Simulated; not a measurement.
Molecule: AlH2, net charge -1, singlet state. 
Geometry from a B3LYP-D3(BJ)/def2-TZVP optimisation:
```
Al
H 1 1.7032
H 1 1.7032 2 92.82
```
Charge -1, spin multiplicity 1.

Basis-set convergence of Hartree-Fock and CCSD correlation energies (hartree) with the program. Cores are frozen in the correlated levels unless marked. No spin-orbit coupling. No relativistic terms. This anion needs diffuse functions, which these sets lack.

The Hartree-Fock reference is unstable (checked in the largest basis), which strains HF and MP2. 

```csv
basis,functions,E(HF),"E(corr, CCSD)"
cc-pV(D+d)Z,33,-243.02158,-0.10498
cc-pV(T+d)Z,67,-243.03258,-0.12268
cc-pV(Q+d)Z,124,-243.03797,-0.12675
cc-pV(5+d)Z,210,(withheld),(withheld)
```

**Question.** Complete the blanks.

**Answer.** 
- cc-pV(5+d)Z, E(HF): -243.03898
- cc-pV(5+d)Z, E(corr, CCSD): -0.12798
